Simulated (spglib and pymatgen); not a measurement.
```cif
data_I20Pr4Rb8
_chemical_formula_sum 'Rb8 Pr4 I20'
_space_group_name_H-M_alt 'Pnma'
_space_group_IT_number 62
_space_group_name_Hall '-P 2ac 2n'
_cell_length_a 14.81050
_cell_length_b 10.06650
_cell_length_c 9.34753
_cell_angle_alpha 90.000
_cell_angle_beta 90.000
_cell_angle_gamma 90.000
loop_
_atom_site_label
_atom_site_type_symbol
_atom_site_symmetry_multiplicity
_atom_site_Wyckoff_symbol
_atom_site_fract_x
_atom_site_fract_y
_atom_site_fract_z
_atom_site_occupancy
Rb1 Rb 8 d 0.17293 0.00322 0.94100 1
Pr1 Pr 4 c 0.00576 0.25000 0.42149 1
I1 I 4 c 0.17990 0.25000 0.62431 1
I2 I 8 d 0.07438 0.54550 0.33210 1
I3 I 4 c 0.00934 0.25000 0.07462 1
I4 I 4 c 0.29601 0.25000 0.15778 1
```

Question: Which lines does a powder of this crystal give with Cu Kα1 radiation (λ = 1.54056 Å)?

Answer: Simulated powder pattern, Cu Kα1, λ = 1.54056 Å (kinematic, ideal powder, no thermal factors, no anomalous dispersion; the 30 strongest lines at most, above 1 %, up to 2θ = 90°):

| 2θ (°) | d (Å) | I/Imax (%) | hkl |
|---|---|---|---|
| 11.18 | 7.905 | 24 | (101) |
| 11.94 | 7.405 | 16 | (200) |
| 12.91 | 6.850 | 9.5 | (011) |
| 23.37 | 3.803 | 37 | (221) |
| 25.86 | 3.442 | 72 | (401) |
| 26.24 | 3.394 | 28 | (302) |
| 26.69 | 3.337 | 100 | (122) |
| 27.01 | 3.298 | 53 | (321) |
| 27.36 | 3.257 | 22 | (411) |
| 28.23 | 3.158 | 24 | (031) |
| 28.69 | 3.109 | 53 | (222) |
| 29.27 | 3.049 | 27 | (103) |
| 29.93 | 2.983 | 37 | (420) |
| 30.75 | 2.905 | 14 | (231) |
| 32.39 | 2.762 | 33 | (213) |
| 35.65 | 2.517 | 43 | (040) |
| 36.45 | 2.463 | 29 | (521) |
| 37.70 | 2.384 | 10 | (403) |
| 38.49 | 2.337 | 9.2 | (004) |
| 38.78 | 2.320 | 18 | (413) |
| 40.68 | 2.216 | 16 | (620) |
| 41.33 | 2.183 | 13 | (602) |
| 41.35 | 2.182 | 16 | (233) |
| 43.64 | 2.072 | 9.5 | (333) |
| 44.56 | 2.032 | 18 | (441) |
| 45.92 | 1.975 | 12 | (523) |
| 46.70 | 1.943 | 10 | (433) |
| 51.84 | 1.762 | 9.6 | (640) |
| 53.70 | 1.705 | 15 | (225) |
| 63.73 | 1.459 | 14 | (226) |

The structure is the DFT-relaxed one (GGA, GGA+U or r2SCAN) of Materials Project entry mp-1209562. Analysis: spglib and pymatgen, 0.01 Å.
